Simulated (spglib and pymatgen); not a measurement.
HoCoO$_{3}$ in Pnma

Space group Pnma (No. 62); a = 5.425 Å, b = 7.333 Å, c = 5.113 Å, α = 90.00°, β = 90.00°, γ = 90.00°

```tsv
atom	site	symmetry	x	y	z
Ho	4c	.m.	0.0719	0.2500	0.9803
Co	4b	-1	0.0000	0.0000	0.5000
O	8d	1	0.1991	0.5509	0.1921
O	4c	.m.	0.4703	0.2500	0.1016
```

Q: Do the factor-group analysis of the Γ-point phonons.

A: Point group mmm, 20 atoms in the primitive cell, 60 modes. Γ = 7Ag + 5B1g + 7B2g + 5B3g + 8Au + 10B1u + 8B2u + 10B3u. Acoustic: B1u + B2u + B3u. IR active: 9B1u + 7B2u + 9B3u. Raman active: 7Ag + 5B1g + 7B2g + 5B3g. Silent: 8Au. (Labels as in phonopy's character tables, standard setting.)

Coordinates from mp-20570 of the Materials Project (computed, not measured). Analysis: spglib and pymatgen, 0.01 Å.
